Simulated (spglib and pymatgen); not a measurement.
Mn₅Ge₃ structure problem

Mn5Ge3: hexagonal, a = 7.1997 Å, b = 7.1997 Å, c = 4.9979 Å, α = 90.00°, β = 90.00°, γ = 120.00°.

Compute d for (3 2 -1) and (201) and their interplanar angle.

d(3 2 -1) = 1.375 Å, d(201) = 2.645 Å, angle between normals 52.9°; both lie in the zone [2 -5 -4].

Give the spacings of the planes (-1 3 0) and (-1 1 3) and the angle between them.

d(-1 3 0) = 2.357 Å, d(-1 1 3) = 1.610 Å, angle between normals 78.7°; both lie in the zone [932].

Give the spacings of the planes (-1 3 2) and (102) and the angle between them.

d(-1 3 2) = 1.715 Å, d(102) = 2.320 Å, angle between normals 46.5°; both lie in the zone [6 4 -3].

Coordinates from mp-617291 of the Materials Project (computed, not measured). (spglib and pymatgen; tolerance 0.01 Å.)
